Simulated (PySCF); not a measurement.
HfOBr, SMILES [O]=[Hf][Br] (connectivity only; charge and spin as stated), neutral, multiplicity 2. Atoms are numbered in the order given.

```xyz
3

Hf     0.1979     0.7070     0.0000
O     -1.3387     1.5380     0.0000
Br    -0.1012    -1.8060     0.0000
```
Charge 0, spin multiplicity 2.

Geometry optimised at B3LYP-D3(BJ)/def2-TZVP. The spin state was assumed, not searched. The def2 effective core potentials stand for the cores of Hf; spin–orbit coupling is left out.

All values below come from TDA-PBE/def2-SVPD (PySCF).

Vertical excitations. 

Task: List the lowest excited states. (Estimate from the structure and the level; the computed values follow.)

Result: 
```json
[
 {"state": "root 1", "energy (eV)": "1.37", "λ (nm)": "905", "f": "0.017", "main pairs": "α HOMO→LUMO 98 %"},
 {"state": "root 2", "energy (eV)": "1.56", "λ (nm)": "795", "f": "0.031", "main pairs": "α HOMO→LUMO+1 99 %"},
 {"state": "root 3", "energy (eV)": "2.84", "λ (nm)": "437", "f": "0.070", "main pairs": "α HOMO→LUMO+2 96 %"},
 {"state": "root 4", "energy (eV)": "3.22", "λ (nm)": "385", "f": "0.001", "main pairs": "β HOMO→LUMO 99 %"},
 {"state": "root 5", "energy (eV)": "3.35", "λ (nm)": "370", "f": "0.043", "main pairs": "α HOMO→LUMO+3 97 %"},
 {"state": "root 6", "energy (eV)": "3.46", "λ (nm)": "358", "f": "0.000", "main pairs": "α HOMO−1→LUMO 99 %"},
 {"state": "root 7", "energy (eV)": "3.58", "λ (nm)": "346", "f": "0.002", "main pairs": "α HOMO−1→LUMO+1 98 %"},
 {"state": "root 8", "energy (eV)": "3.68", "λ (nm)": "337", "f": "0.002", "main pairs": "β HOMO−1→LUMO 98 %"},
 {"state": "root 9", "energy (eV)": "3.93", "λ (nm)": "315", "f": "0.002", "main pairs": "α HOMO−2→LUMO 74 %, β HOMO−2→LUMO 8 %, β HOMO−4→LUMO 8 %, β HOMO−1→LUMO+1 7 %"},
 {"state": "root 10", "energy (eV)": "3.97", "λ (nm)": "312", "f": "0.005", "main pairs": "β HOMO−3→LUMO 93 %"}
]
```
Unrestricted roots are not spin-pure.
